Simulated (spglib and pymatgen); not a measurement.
**La₃Ge₆(Pd₂Pt)₂ in P4mm**

Space group P4mm (No. 99); a = b = 4.5058 Å, c = 29.5308 Å, α = β = γ = 90.00°

| atom | site | symmetry | x | y | z |
|---|---|---|---|---|---|
| La | 1b | 4mm | 0.5000 | 0.5000 | 0.0854 |
| La | 1b | 4mm | 0.5000 | 0.5000 | 0.4193 |
| La | 1b | 4mm | 0.5000 | 0.5000 | 0.7525 |
| La | 1a | 4mm | 0.0000 | 0.0000 | 0.2480 |
| La | 1a | 4mm | 0.0000 | 0.0000 | 0.5812 |
| La | 1a | 4mm | 0.0000 | 0.0000 | 0.9143 |
| Ge | 2c | 2mm. | 0.0000 | 0.5000 | 0.1667 |
| Ge | 2c | 2mm. | 0.0000 | 0.5000 | 0.4998 |
| Ge | 2c | 2mm. | 0.0000 | 0.5000 | 0.8329 |
| Ge | 1b | 4mm | 0.5000 | 0.5000 | 0.2923 |
| Ge | 1b | 4mm | 0.5000 | 0.5000 | 0.6256 |
| Ge | 1b | 4mm | 0.5000 | 0.5000 | 0.9589 |
| Ge | 1a | 4mm | 0.0000 | 0.0000 | 0.0408 |
| Ge | 1a | 4mm | 0.0000 | 0.0000 | 0.3749 |
| Ge | 1a | 4mm | 0.0000 | 0.0000 | 0.7077 |
| Pd | 1a | 4mm | 0.0000 | 0.0000 | 0.4597 |
| Pd | 1a | 4mm | 0.0000 | 0.0000 | 0.7925 |
| Pd | 2c | 2mm. | 0.0000 | 0.5000 | 0.9997 |
| Pd | 2c | 2mm. | 0.0000 | 0.5000 | 0.3336 |
| Pd | 2c | 2mm. | 0.0000 | 0.5000 | 0.6666 |
| Pt | 1b | 4mm | 0.5000 | 0.5000 | 0.2075 |
| Pt | 1b | 4mm | 0.5000 | 0.5000 | 0.5411 |
| Pt | 1b | 4mm | 0.5000 | 0.5000 | 0.8746 |
| Pt | 1a | 4mm | 0.0000 | 0.0000 | 0.1255 |

Q: Describe the stacking of atomic layers parallel to (100) and the surface mesh of an ideal cut.

A: Surface mesh 4.506 Å × 29.531 Å, angle 90.0°, area 133.06 Å². The stacking repeats (up to a lateral shift) every 4.506 Å. Layers (atoms within 0.1 Å grouped), per mesh:

| layer | height (Å) | atoms | gap to next (Å) |
|---|---|---|---|
| 1 | 0.00 | Ge6 La3 Pd3 Pt3 | 2.25 |
| 2 | 2.25 | Ge6 La3 Pd5 Pt | 2.25 |

The structure is the DFT-relaxed one (GGA, GGA+U or r2SCAN) of Materials Project entry mp-1224919. Worked out with spglib and pymatgen to 0.01 Å.
